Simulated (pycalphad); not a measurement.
Computed with pycalphad from the COST 507 light-alloy database (1999), at 1 atm. These are 1990s assessments: newer ones move some temperatures and phases. The system is extrapolated from its subsystems; higher-order compounds may be missing. Diffusion is slow at the low end, where real alloys seldom reach equilibrium.

**Question.** How does the equilibrium phase assembly of Al-12.36Zn-0.7616Cu-0.824Mg (wt.%) change on cooling from 827 °C to 107 °C?

**Answer.** 
```csv
T (°C),phases above,phases below
632.9,liquid,fcc + liquid
568.9,fcc + liquid,fcc
399.5,fcc,fcc + LAVES_C14
310.0,fcc + LAVES_C14,ALCU_THETA + fcc + LAVES_C14
173.4,ALCU_THETA + fcc + LAVES_C14,ALCU_THETA + fcc + LAVES_C14 + MG2ZN11
```
Changes were sought between steps of 40 K, so a narrower field can be missed.

Database names, with the compositions (at.%) that they take in these runs: LAVES_C14: Zn 52-66 Mg 33 Al 0-9 Cu 0-5; ALCU_THETA: Al 67 Cu 33; MG2ZN11: Zn 83 Mg 15 Al 0.
